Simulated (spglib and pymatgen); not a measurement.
Rb(GePt)4 in I4

Space group I4 (No. 79); a = 8.709 Å, b = 8.709 Å, c = 4.773 Å, α = 90.00°, β = 90.00°, γ = 90.00°

```tsv
atom	site	symmetry	x	y	z
Rb	2a	4..	0.0000	0.0000	0.7015
Ge	8c	1	0.3826	0.1195	0.4998
Pt	8c	1	0.1753	0.3290	0.4998
```

What layers does a cut along (001) meet, and what is the surface unit cell?

Surface mesh 8.709 Å × 8.709 Å, angle 90.0°, area 75.84 Å². The stacking repeats (up to a lateral shift) every 2.387 Å. Layers (atoms within 0.1 Å grouped), per mesh:

```json
[
 {"layer": "1", "height (Å)": "0.00", "atoms": "Pt4 Ge4", "gap to next (Å)": "0.96"},
 {"layer": "2", "height (Å)": "0.96", "atoms": "Rb", "gap to next (Å)": "1.42"}
]
```

The structure is the DFT-relaxed one (GGA, GGA+U or r2SCAN) of Materials Project entry mp-1219661. Analysis: spglib and pymatgen, 0.01 Å.
